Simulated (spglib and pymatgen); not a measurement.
Input:

```xyz
14
Lattice="0.0000 4.0633 4.0633 4.0633 0.0000 4.0633 4.0633 4.0633 0.0000" Properties=species:S:1:pos:R:3 pbc="T T T"
Al     5.0792     5.0792     5.0792
Al     5.0792     3.0475     3.0475
Al     3.0475     3.0475     5.0792
Al     3.0475     5.0792     3.0475
Fe     0.0000     0.0000     0.0000
Fe     2.0317     2.0317     2.0317
O      6.9871     6.9871     6.9871
O      3.1713     4.9554     4.9554
O      5.2030     5.2030     6.9871
O      4.9554     3.1713     4.9554
O      6.9871     5.2030     5.2030
O      3.1713     3.1713     3.1713
O      5.2030     6.9871     5.2030
O      4.9554     4.9554     3.1713
```

Reduce this cell to its standard setting and name the space group.

Cubic, point group m-3m, Pearson symbol cF56, spinel structure; the primitive cell holds 14 atoms. Sites, in one of the equivalent choices of origin:

Space group Fd-3m, origin choice 1 (No. 227); a = b = c = 8.127 Å, α = β = γ = 90.00°

```
atom  site  symmetry       x       y       z
----  ----  --------  ------  ------  ------
Al     16c      .-3m  0.1250  0.1250  0.1250
Fe      8b      -43m  0.5000  0.5000  0.5000
O      32e       .3m  0.3598  0.3598  0.3598
```

Coordinates from mp-30084 of the Materials Project (computed, not measured). (spglib and pymatgen; tolerance 0.01 Å.)
